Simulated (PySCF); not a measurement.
Gas-phase reaction: AlCl₃.H₂O + 2 AlH₃ + 2 H₂O → 3 AlOCl + 6 H₂

Method: PySCF energies plus ideal-gas RRHO corrections (1 bar). S°(298 K) at PBE0/def2-TZVP differs from the NASA 1993 table for AlOCl (+8 J/mol/K); whether the harmonic model or the table's entry is off was not settled. † marks an energy on the PBE0/def2-TZVP geometry and frequencies. MP2 freezes the core. All species are closed-shell singlets. Adducts (AlCl₃.H₂O) have no counterpoise correction, and HF, PBE, BLYP, B3LYP and PBE0 lack dispersion. AlCl₃.H₂O, AlH₃: computed as isolated molecules; such fragments, hydroxides, amides, oligomers or adducts are transient or little studied in the gas. MP2 isn't extrapolated to the basis-set limit; its ΔH°(298 K) is 475.6 kJ in def2-SVP and 407.0 kJ in def2-TZVPP. The harmonic model lacks anharmonicity and excited electronic states, which grow with temperature; levels with a mode under 35 cm⁻¹ are left out. Soft modes under 120 cm⁻¹ make the harmonic entropy rough for AlCl₃.H₂O.

```tsv
level	ΔE electronic, kJ	ΔH°(298 K), kJ	ΔS°(298 K), J/K	ΔG°(800 K), kJ
HF/def2-TZVP†	735	665	384	343
MP2/def2-TZVPP†	477	407	384	86
PBE/def2-TZVP†	455	385	384	63
r2SCAN/def2-TZVP†	498	428	384	107
LDA/def2-TZVP†	583	513	384	191
ωB97M-V/def2-TZVP†	563	493	384	171
ωB97X-V/def2-TZVP†	590	519	384	198
```
ΔH° is lowest at PBE/def2-TZVP† and highest at HF/def2-TZVP†. No reference value is set beside these.
